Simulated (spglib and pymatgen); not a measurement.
CsInCu(PO3)6: one structure

Space group P1 (No. 1); a = 5.2188 Å, b = 9.1407 Å, c = 9.3650 Å, α = 86.68°, β = 74.61°, γ = 74.03°

| atom | site | symmetry | x | y | z |
|---|---|---|---|---|---|
| Cs | 1a | 1 | 0.5072 | 0.9785 | 0.4770 |
| In | 1a | 1 | 0.0008 | 0.0003 | 0.9984 |
| Cu | 1a | 1 | 0.0007 | 0.4989 | 0.5002 |
| P | 1a | 1 | 0.4364 | 0.4586 | 0.7047 |
| P | 1a | 1 | 0.5634 | 0.5409 | 0.2950 |
| P | 1a | 1 | 0.5957 | 0.7626 | 0.0436 |
| P | 1a | 1 | 0.4043 | 0.2373 | 0.9561 |
| P | 1a | 1 | 0.0021 | 0.7550 | 0.7469 |
| P | 1a | 1 | 0.9979 | 0.2451 | 0.2528 |
| O | 1a | 1 | 0.0281 | 0.9091 | 0.7835 |
| O | 1a | 1 | 0.9728 | 0.0907 | 0.2158 |
| O | 1a | 1 | 0.7909 | 0.6998 | 0.8850 |
| O | 1a | 1 | 0.2080 | 0.3007 | 0.1147 |
| O | 1a | 1 | 0.6675 | 0.6114 | 0.1341 |
| O | 1a | 1 | 0.3322 | 0.3884 | 0.8656 |
| O | 1a | 1 | 0.6825 | 0.8880 | 0.1015 |
| O | 1a | 1 | 0.3190 | 0.1113 | 0.8989 |
| O | 1a | 1 | 0.3179 | 0.4030 | 0.5952 |
| O | 1a | 1 | 0.6824 | 0.5976 | 0.4040 |
| O | 1a | 1 | 0.7435 | 0.4332 | 0.6724 |
| O | 1a | 1 | 0.2561 | 0.5671 | 0.3279 |
| O | 1a | 1 | 0.2928 | 0.6359 | 0.7487 |
| O | 1a | 1 | 0.7065 | 0.3639 | 0.2516 |
| O | 1a | 1 | 0.2988 | 0.7990 | 0.0392 |
| O | 1a | 1 | 0.7006 | 0.2017 | 0.9617 |
| O | 1a | 1 | 0.9232 | 0.7415 | 0.6078 |
| O | 1a | 1 | 0.0780 | 0.2584 | 0.3915 |

Q: List the spots of the zero-order Laue zone for the beam along [101].

A: one of each Friedel pair, out to 0.55 1/Å (kinematic intensities, thin crystal, no double diffraction; above 0.5 % of the strongest):

```tsv
hkl	g (1/Å)	d (Å)	I (%)
010	0.114	8.787	1.1
020	0.228	4.393	7.5
1 1 -1	0.258	3.874	100
1 0 -1	0.258	3.870	0.8
1 2 -1	0.304	3.290	29
1 -1 -1	0.305	3.283	4.0
030	0.341	2.929	3.4
1 3 -1	0.380	2.635	21
1 -2 -1	0.380	2.628	18
040	0.455	2.197	30
1 4 -1	0.471	2.124	1.1
1 -3 -1	0.472	2.120	18
2 1 -2	0.504	1.985	4.0
2 2 -2	0.516	1.937	25
2 0 -2	0.517	1.935	4.3
2 3 -2	0.552	1.811	17
```

Structure: Materials Project mp-1226046, relaxed with DFT. By spglib and pymatgen, symprec 0.01 Å.
